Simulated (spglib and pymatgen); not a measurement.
GdCu$_{2}$: one structure

This cell was written in a non-standard basis with a shifted origin.

```cif
data_Cu8Gd4
_chemical_formula_sum 'Cu8 Gd4'
_space_group_name_H-M_alt 'P 1'
_space_group_IT_number 1
_cell_length_a 10.01336
_cell_length_b 8.45108
_cell_length_c 4.30345
_cell_angle_alpha 59.388
_cell_angle_beta 90.000
_cell_angle_gamma 128.692
loop_
_space_group_symop_operation_xyz
  'x, y, z'
loop_
_atom_site_label
_atom_site_type_symbol
_atom_site_fract_x
_atom_site_fract_y
_atom_site_fract_z
_atom_site_occupancy
Cu1 Cu 0.84538 0.26158 0.89757 1
Cu2 Cu 0.34538 0.43160 0.72755 1
Cu3 Cu 0.34538 0.26158 0.39757 1
Cu4 Cu 0.95336 0.03958 0.11957 1
Cu5 Cu 0.45336 0.03958 0.61957 1
Cu6 Cu 0.45336 0.86956 0.28959 1
Cu7 Cu 0.84538 0.43160 0.22755 1
Cu8 Cu 0.95336 0.86956 0.78959 1
Gd1 Gd 0.64937 0.85722 0.80193 1
Gd2 Gd 0.64937 0.44394 0.71521 1
Gd3 Gd 0.14937 0.44394 0.21521 1
Gd4 Gd 0.14937 0.85722 0.30193 1
```

### Question
What is the symmetry of this crystal? Give space group, standard cell and sites.

### Answer
Orthorhombic, point group mmm, Pearson symbol oI12; the primitive cell holds 6 atoms. Sites, in one of the equivalent choices of origin:

Space group Imma (No. 74); a = 4.303 Å, b = 6.882 Å, c = 7.273 Å, α = β = γ = 90.00°

```tsv
atom	site	symmetry	x	y	z
Gd	4e	mm2	0.0000	0.2500	0.0434
Cu	8h	m..	0.0000	0.0540	0.6650
```

Coordinates from mp-1077933 of the Materials Project (computed, not measured). Worked out with spglib and pymatgen to 0.01 Å.
